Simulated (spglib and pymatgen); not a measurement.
## TlCoCl$_{3}$ structure problem

The cell below is in an arbitrary setting: basis, origin, orientation and order of atoms are not standard.

```xyz
10
Lattice="1.8645 8.4020 2.9122 2.0292 -4.4123 -4.8946 -5.1531 4.4069 -1.2523" Properties=species:S:1:pos:R:3 pbc="T T T"
Cl    -1.0018     7.6424    -1.0991
Cl    -0.4746     2.6653    -1.2505
Cl     0.6054     7.6452     2.0634
Cl    -2.0818     2.6625    -4.4131
Cl     1.6494     5.3751    -0.4548
Cl    -3.1258     4.9327    -1.8948
Co     1.9207    -3.4567    -4.4521
Co     1.8384     2.9504    -0.5487
Tl    -1.9764     9.8273     1.3839
Tl     0.5000     0.4805    -3.7336
```

Problem. Determine the space group and list the independent atoms.

Solution. Hexagonal, point group 6/mmm, Pearson symbol hP10; the primitive cell holds 10 atoms. Sites, in one of the equivalent choices of origin:

Space group P6₃/mmc (No. 194); a = b = 6.895 Å, c = 5.917 Å, α = β = 90.00°, γ = 120.00°

```tsv
atom	site	symmetry	x	y	z
Tl	2c	-6m2	0.3333	0.6667	0.2500
Co	2a	-3m.	0.0000	0.0000	0.0000
Cl	6h	mm2	0.3237	0.1618	0.2500
```

Coordinates from mp-569753 of the Materials Project (computed, not measured). By spglib and pymatgen, symprec 0.01 Å.
